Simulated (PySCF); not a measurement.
AlF, neutral, multiplicity 1. Atoms are numbered in the order given.

```xyz
2

Al     0.0000     0.0000    -0.6899
F      0.0000     0.0000     0.9966
```

Geometry: PBE-D3(BJ)/def2-TZVPD.

Computed with PBE-D3(BJ)/def2-TZVPD (PySCF 2.14.0).

Frequencies are harmonic and unscaled.

Task: Give all harmonic wavenumbers and intensities. (The exact figures need the calculation; the answer reports its results.)

Result: 
```
mode  ν (cm⁻¹)  IR (km/mol)  moving atoms (share of kinetic energy)
----  --------  -----------  --------------------------------------
1          742        103.5                         F 59 %, Al 41 %
```
